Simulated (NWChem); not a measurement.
```csv
,SMILES,formula,geometry optimised at
A,[F][Sn][I],"SnIF, singlet",PBE0/def2-SVP
B,C(/[Si@@H](Cl)F)=C/F,C2H3ClF2Si,PBE0/def2-SVP
C,C=C(I)I,C2H2I2,PBE0/def2-SVP
D,[NH2][Mo]([F])(=[O])=[O],MoNH2O2F,PBE0/def2-SVP
```

**Question.** Rank by dipole moment, lowest first, as NWChem gives it at N12/def2-SVP; def2 core potentials past Kr. Flexible species stand in one conformer each, which need not be the lowest.

**Answer.** C (0.75 D), B (2.42 D), A (3.03 D), D (3.95 D)
